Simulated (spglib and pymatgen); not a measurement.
```
CELL_PARAMETERS angstrom
     12.98616    -1.63441     0.00000
     12.98616     1.63441     0.00000
     -1.15471     0.00000     5.65694
ATOMIC_POSITIONS crystal
  Ta 0.62600 0.62600 0.63235
  Ta 0.37400 0.37400 0.36765
  Ta 0.12709 0.12709 0.12503
  Ta 0.87291 0.87291 0.87497
  Ta 0.00000 0.00000 0.00000
  S  0.06272 0.06272 0.73829
  S  0.93728 0.93728 0.26171
  S  0.56204 0.56204 0.24230
  S  0.43796 0.43796 0.75770
  S  0.31281 0.31281 0.64824
  S  0.68719 0.68719 0.35176
  S  0.81203 0.81203 0.14890
  S  0.18797 0.18797 0.85110
```

**Question.** Give the reciprocal lattice vectors (with 2π) and the volume of the Brillouin zone.

**Answer.** rows in 1/Å:
```
 0.2419  -1.9222   0.0494
 0.2419   1.9222   0.0494
 0.0000   0.0000   1.1107
```

Zone volume 1.033 Å⁻³.

**Question.** Reduce the Γ-centred 14×14×8 Monkhorst–Pack mesh by symmetry and time reversal: how many points are left?

**Answer.** 429 of 1568.

Structure: Materials Project mp-1218017, relaxed with DFT. Worked out with spglib and pymatgen to 0.01 Å.
